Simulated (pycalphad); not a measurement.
Source of the numbers: pycalphad with the COST 507 light-alloy database (1999); pressure 1 atm. The database dates from 1999; later assessments differ in places, in temperatures and in the compounds included. Phase fractions are per mole of atoms. Diffusion is slow at the low end, where real alloys seldom reach equilibrium.

### Question
Give the equilibrium state of Al-22.7Mg (at.%) at 360 K.

### Answer
ALMG_BETA, fraction 0.570, with 38.9 Mg at.%; fcc, fraction 0.430, with 1.2 Mg at.%.

### Question
Give the equilibrium state of Al-22.7Mg (at.%) at 800 K.

### Answer
liquid, fraction 0.829, with 25.4 Mg at.%; fcc, fraction 0.171, with 9.4 Mg at.%.

Database names, with the compositions (at.%) that they take in these runs: ALMG_BETA: Al 61 Mg 39.
